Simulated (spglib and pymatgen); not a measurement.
## Ce(FeSb₃)₄ structure problem

This cell was written in a non-standard basis with a shifted origin.

```xyz
17
Lattice="0.0000 9.1563 0.0000 9.1563 -9.1563 0.0000 4.5781 4.5781 -4.5781" Properties=species:S:1:pos:R:3 pbc="T T T"
Ce     6.9854     3.8983    -2.2932
Fe     4.6964     1.6093    -0.0042
Fe     4.6964    -2.9689    -0.0042
Fe     0.1183     6.1874    -0.0042
Fe     0.1183     1.6093    -0.0042
Sb    11.5636    -2.1730    -3.8161
Sb     5.4922     6.9536    -2.2932
Sb     8.4787     0.8431    -2.2932
Sb     2.4073     0.8134    -0.7704
Sb     0.8844     3.8983    -0.8000
Sb    11.5636     0.8134    -3.8161
Sb     3.9302     3.8983    -0.8000
Sb     8.4787    -2.2027    -2.2932
Sb     3.9302     3.8983    -3.7864
Sb    10.0407     3.8983    -3.7864
Sb     5.4922     0.8431    -2.2932
Sb     2.4073     6.9833    -0.7704
```

### Question
Reduce this cell to its standard setting and name the space group.

### Answer
Cubic, point group m-3, Pearson symbol cI34; the primitive cell holds 17 atoms. Sites, in one of the equivalent choices of origin:

Space group Im-3 (No. 204); a = b = c = 9.1563 Å, α = β = γ = 90.00°

```json
[
 {"atom": "Ce", "site": "2a", "symmetry": "m-3.", "x": "0.0000", "y": "0.0000", "z": "0.0000"},
 {"atom": "Fe", "site": "8c", "symmetry": ".-3.", "x": "0.2500", "y": "0.2500", "z": "0.2500"},
 {"atom": "Sb", "site": "24g", "symmetry": "m..", "x": "0.0000", "y": "0.1631", "z": "0.3337"}
]
```

Structure: Materials Project mp-1181682, relaxed with DFT. By spglib and pymatgen, symprec 0.01 Å.
